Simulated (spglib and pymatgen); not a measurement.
**Zr2NiS4: a form to analyse**

The cell below is in an arbitrary setting: basis, origin, orientation and order of atoms are not standard.

```cif
data_NiS4Zr2
_chemical_formula_sum 'Ni1 S4 Zr2'
_space_group_name_H-M_alt 'P 1'
_space_group_IT_number 1
_cell_length_a 13.23140
_cell_length_b 6.87320
_cell_length_c 6.31376
_cell_angle_alpha 62.602
_cell_angle_beta 118.443
_cell_angle_gamma 58.330
loop_
_space_group_symop_operation_xyz
  'x, y, z'
loop_
_atom_site_label
_atom_site_type_symbol
_atom_site_fract_x
_atom_site_fract_y
_atom_site_fract_z
_atom_site_occupancy
Ni1 Ni 0.62851 0.07878 0.54721 1
S1 S 0.82553 0.07878 0.74070 1
S2 S 0.57910 0.07878 0.15896 1
S3 S 0.32656 0.07878 0.24406 1
S4 S 0.08414 0.07878 0.67235 1
Zr1 Zr 0.95614 0.07878 0.21345 1
Zr2 Zr 0.45153 0.07878 0.69728 1
```

### Question
What is the symmetry of this crystal? Give space group, standard cell and sites.

### Answer
Monoclinic, point group m, Pearson symbol mS14; the primitive cell holds 7 atoms. Sites, in one of the equivalent choices of origin:

Space group Cm (No. 8); a = 13.231 Å, b = 3.687 Å, c = 6.314 Å, α = γ = 90.00°, β = 118.44°

| atom | site | symmetry | x | y | z |
|---|---|---|---|---|---|
| Zr | 2a | m | 0.0012 | 0.5000 | 0.5063 |
| Zr | 2a | m | 0.4966 | 0.5000 | 0.9901 |
| Ni | 2a | m | 0.3242 | 0.0000 | 0.6563 |
| S | 2a | m | 0.1262 | 0.5000 | 0.9595 |
| S | 2a | m | 0.1272 | 0.0000 | 0.4628 |
| S | 2a | m | 0.3736 | 0.0000 | 0.0446 |
| S | 2a | m | 0.3686 | 0.5000 | 0.5312 |

Structure: Materials Project mp-1215577, relaxed with DFT. (spglib and pymatgen; tolerance 0.01 Å.)
